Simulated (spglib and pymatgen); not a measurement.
# Sr2MnSi2O7: one structure

```yaml
crystal:
  lattice:
    - [8.23070, 0.00000, 0.00000]
    - [0.00000, 8.23070, 0.00000]
    - [0.00000, 0.00000, 5.22483]
  atoms:
    - { symbol: Sr, position: [0.83246, 0.33246, 0.50477] }
    - { symbol: Sr, position: [0.33246, 0.16754, 0.49523] }
    - { symbol: Sr, position: [0.16754, 0.66754, 0.50477] }
    - { symbol: Sr, position: [0.66754, 0.83246, 0.49523] }
    - { symbol: Mn, position: [0.50000, 0.50000, 0.00000] }
    - { symbol: Mn, position: [0.00000, 0.00000, 0.00000] }
    - { symbol: Si, position: [0.63708, 0.13708, 0.94126] }
    - { symbol: Si, position: [0.13708, 0.36292, 0.05874] }
    - { symbol: Si, position: [0.36292, 0.86292, 0.94126] }
    - { symbol: Si, position: [0.86292, 0.63708, 0.05874] }
    - { symbol: O, position: [0.00000, 0.50000, 0.16014] }
    - { symbol: O, position: [0.50000, 0.00000, 0.83986] }
    - { symbol: O, position: [0.64240, 0.14240, 0.24998] }
    - { symbol: O, position: [0.14240, 0.35760, 0.75002] }
    - { symbol: O, position: [0.35760, 0.85760, 0.24998] }
    - { symbol: O, position: [0.85760, 0.64240, 0.75002] }
    - { symbol: O, position: [0.57780, 0.30314, 0.79231] }
    - { symbol: O, position: [0.30314, 0.42220, 0.20769] }
    - { symbol: O, position: [0.42220, 0.69686, 0.79231] }
    - { symbol: O, position: [0.69686, 0.57780, 0.20769] }
    - { symbol: O, position: [0.07780, 0.19686, 0.20769] }
    - { symbol: O, position: [0.80314, 0.07780, 0.79231] }
    - { symbol: O, position: [0.92220, 0.80314, 0.20769] }
    - { symbol: O, position: [0.19686, 0.92220, 0.79231] }
```

Give it as an XYZ file.


```xyz
24
Lattice="8.2307 0.0000 0.0000 0.0000 8.2307 0.0000 0.0000 0.0000 5.2248" Properties=species:S:1:pos:R:3 pbc="T T T"
Sr     6.8517     2.7364     2.6373
Sr     2.7364     1.3790     2.5875
Sr     1.3790     5.4943     2.6373
Sr     5.4943     6.8517     2.5875
Mn     4.1154     4.1154     0.0000
Mn     0.0000     0.0000     0.0000
Si     5.2436     1.1283     4.9179
Si     1.1283     2.9871     0.3069
Si     2.9871     7.1024     4.9179
Si     7.1024     5.2436     0.3069
O      0.0000     4.1154     0.8367
O      4.1154     0.0000     4.3881
O      5.2874     1.1721     1.3061
O      1.1721     2.9433     3.9187
O      2.9433     7.0586     1.3061
O      7.0586     5.2874     3.9187
O      4.7557     2.4951     4.1397
O      2.4951     3.4750     1.0851
O      3.4750     5.7356     4.1397
O      5.7356     4.7557     1.0851
O      0.6403     1.6203     1.0851
O      6.6104     0.6403     4.1397
O      7.5904     6.6104     1.0851
O      1.6203     7.5904     4.1397
```

Structure: Materials Project mp-1191740, relaxed with DFT. (spglib and pymatgen; tolerance 0.01 Å.)
